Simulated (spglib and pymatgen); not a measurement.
# Tm$_{8}$In$_{3}$Co in P6₃mc

```cif
data_Co2In6Tm16
_chemical_formula_sum 'Tm16 In6 Co2'
_space_group_name_H-M_alt 'P63mc'
_space_group_IT_number 186
_space_group_name_Hall 'P 6c -2c'
_cell_length_a 10.14565
_cell_length_b 10.14565
_cell_length_c 6.91152
_cell_angle_alpha 90.000
_cell_angle_beta 90.000
_cell_angle_gamma 120.000
loop_
_atom_site_label
_atom_site_type_symbol
_atom_site_symmetry_multiplicity
_atom_site_Wyckoff_symbol
_atom_site_fract_x
_atom_site_fract_y
_atom_site_fract_z
_atom_site_occupancy
Tm1 Tm 6 c 0.07155 0.53577 0.01265 1
Tm2 Tm 6 c 0.35742 0.17871 0.22041 1
Tm3 Tm 2 b 0.33333 0.66667 0.40420 1
Tm4 Tm 2 a 0.00000 0.00000 0.00102 1
In1 In 6 c 0.16307 0.32613 0.26172 1
Co1 Co 2 b 0.66667 0.33333 0.28950 1
```

**Question.** How many optical modes are there at Γ, of which symmetry, and which show in IR and Raman spectra?

**Answer.** Point group 6mm, 24 atoms in the primitive cell, 72 modes. Γ = 9A1 + 3A2 + 9B1 + 3B2 + 12E1 + 12E2. Acoustic: A1 + E1. IR active: 8A1 + 11E1. Raman active: 8A1 + 11E1 + 12E2. Silent: 3A2 + 9B1 + 3B2. (Labels as in phonopy's character tables, standard setting.)

Structure: Materials Project mp-1192642, relaxed with DFT. Worked out with spglib and pymatgen to 0.01 Å.
